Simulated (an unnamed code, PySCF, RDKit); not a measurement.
Isomers of C2H5NO. All species are isolated molecules in the gas phase. One relaxed conformer stands for each flexible species; it need not be the lowest. Strings in code marks are SMILES.

Quantity: electronic energy of isomers of C2H5NO relative to `CC(N)=O`, in kcal/mol. Force-field values (RDKit) are differences of steric energies, which aren't made for comparing isomers with other bonds.

Level 1: frozen-core CCSD(T)/cc-pVTZ // B3LYP-D3(BJ)/def2-TZVP (unnamed code)
Level 2: PBE-D3(BJ)/def2-TZVP // B3LYP-D3(BJ)/def2-TZVP (PySCF)
Level 3: B3LYP/6-31G* // B3LYP-D3(BJ)/def2-TZVP (PySCF)
Level 4: MMFF94, relaxed from the DFT geometry (RDKit)

```csv
species,level 2,level 3,level 4
`[H]/N=C(\C)O` (N–C–O–H torsion 0°),12.4,13.8,-5.21
"`C=NCO` (C–N–C–O torsion -130°, N–C–O–H torsion -47°)",39.7,38.2,4.07
`CNC=O` (C–N–C–O torsion 0°),9.62,7.29,2.03
`[H]/N=C\OC` (C–O–C–N torsion 0°),30.2,26.9,18.5
`C1NCO1`,53.2,50.1,15.8
`C=C(N)O`,26.3,31.0,-34.5
"`[H]/N=C\CO` (N–C–C–O torsion -4°, C–C–O–H torsion -74°)",34.8,35.4,52.3
```

What does level 1 give for each, and how far do the other levels lie from it on average?


- `[H]/N=C(\C)O` (N–C–O–H torsion 0°): 9.96
- `C=NCO` (C–N–C–O torsion -130°, N–C–O–H torsion -47°): 35.7
- `CNC=O` (C–N–C–O torsion 0°): 10.3
- `[H]/N=C\OC` (C–O–C–N torsion 0°): 28.2
- `C1NCO1`: 50.7
- `C=C(N)O`: 24.7
- `[H]/N=C\CO` (N–C–C–O torsion -4°, C–C–O–H torsion -74°): 30.6
Mean absolute difference from level 1, which has limits of its own, over these rows (drawn at random from the members that have all these levels): level 2 2.50 kcal/mol, level 3 3.17 kcal/mol, level 4 25.8 kcal/mol.
